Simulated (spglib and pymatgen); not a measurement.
Space group P-3m1 (No. 164); a = 3.1530 Å, b = 3.1530 Å, c = 5.1242 Å, α = 90.00°, β = 90.00°, γ = 120.00°

```csv
atom,site,symmetry,x,y,z
Li,2d,3m.,0.6667,0.3333,0.3575
Co,1a,-3m.,0.0000,0.0000,0.0000
O,2d,3m.,0.3333,0.6667,0.2371
```

In a 2×2×2 supercell of the conventional cell, repeated periodically, the Co atom at (0.0000, 0.0000, 0.0000) of the first cell is removed; no atom relaxes.

### Question
Give the symmetry of the changed crystal and its independent sites.

### Answer
Trigonal, point group -3m (order 12, from 12), Pearson symbol hP39. Sites in one of the equivalent settings:

Space group P-3m1 (No. 164); a = b = 6.306 Å, c = 10.248 Å, α = β = 90.00°, γ = 120.00°

| atom | site | symmetry | x | y | z |
|---|---|---|---|---|---|
| Li | 6i | .m. | 0.1667 | 0.3333 | 0.3213 |
| Li | 6i | .m. | 0.3333 | 0.1667 | 0.1787 |
| Li | 2d | 3m. | 0.6667 | 0.3333 | 0.3213 |
| Li | 2d | 3m. | 0.3333 | 0.6667 | 0.1787 |
| Co | 1b | -3m. | 0.0000 | 0.0000 | 0.5000 |
| Co | 3e | .2/m. | 0.0000 | 0.5000 | 0.0000 |
| Co | 3f | .2/m. | 0.5000 | 0.5000 | 0.5000 |
| O | 6i | .m. | 0.1667 | 0.3333 | 0.1186 |
| O | 6i | .m. | 0.3333 | 0.1667 | 0.3814 |
| O | 2d | 3m. | 0.6667 | 0.3333 | 0.1186 |
| O | 2d | 3m. | 0.3333 | 0.6667 | 0.3814 |

The structure is the DFT-relaxed one (GGA, GGA+U or r2SCAN) of Materials Project entry mp-755297. Analysis: spglib and pymatgen, 0.01 Å.
